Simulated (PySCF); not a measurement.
Gas-phase reaction: HNC + CH₃C(CH₃)₂CH₃ → CH₃CN + 2 C₂H₅

Method: PySCF energies (xtb for GFN2) plus ideal-gas RRHO corrections (1 bar). 'Table' is the NASA 1993 thermochemical table (part measured, part estimated). † marks an energy on the PBE0/def2-TZVP geometry and frequencies; other levels use their own. 6-31G* has spherical d functions here. Open shells (unrestricted): C₂H₅ (multiplicity 2); the rest are closed-shell singlets. GFN2 has no spin-polarisation term. B3LYP is the form with VWN-RPA correlation. The table's entry may be an old estimate for HNC, CH₃C(CH₃)₂CH₃, CH₃CN, C₂H₅ (not checked at source).

```
level              ΔH°(298 K), kJ
-----------------  --------------
table                       274.4
B3LYP/6-31G*                  [?]
BLYP/def2-TZVP†               [?]
GFN2-xTB                      [?]
PBE0/def2-TZVP              252.4
r2SCAN/def2-TZVP†           235.4
LDA/def2-TZVP†              340.3
```

Task: What belongs in the gaps?

Result: 
- B3LYP/6-31G*, ΔH°(298 K), kJ: 237.5
- BLYP/def2-TZVP†, ΔH°(298 K), kJ: 213.3
- GFN2-xTB, ΔH°(298 K), kJ: 363.1
